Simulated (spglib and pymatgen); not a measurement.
Space group Pnma (No. 62); a = 7.177 Å, b = 4.489 Å, c = 5.326 Å, α = β = γ = 90.00°

| atom | site | symmetry | x | y | z |
|---|---|---|---|---|---|
| Y | 4c | .m. | 0.1821 | 0.2500 | 0.1329 |
| Cu | 4c | .m. | 0.0313 | 0.2500 | 0.6230 |

### Question
Expand the sites to the full conventional cell.

### Answer
8 atoms, in fractional coordinates:

```json
[
 {"atom": "Y", "x": "0.1821", "y": "0.2500", "z": "0.1329"},
 {"atom": "Y", "x": "0.3179", "y": "0.7500", "z": "0.6329"},
 {"atom": "Y", "x": "0.6821", "y": "0.2500", "z": "0.3671"},
 {"atom": "Y", "x": "0.8179", "y": "0.7500", "z": "0.8671"},
 {"atom": "Cu", "x": "0.0313", "y": "0.2500", "z": "0.6230"},
 {"atom": "Cu", "x": "0.4687", "y": "0.7500", "z": "0.1230"},
 {"atom": "Cu", "x": "0.5313", "y": "0.2500", "z": "0.8770"},
 {"atom": "Cu", "x": "0.9687", "y": "0.7500", "z": "0.3770"}
]
```

The structure is the DFT-relaxed one (GGA, GGA+U or r2SCAN) of Materials Project entry mp-1080443. Analysis: spglib and pymatgen, 0.01 Å.
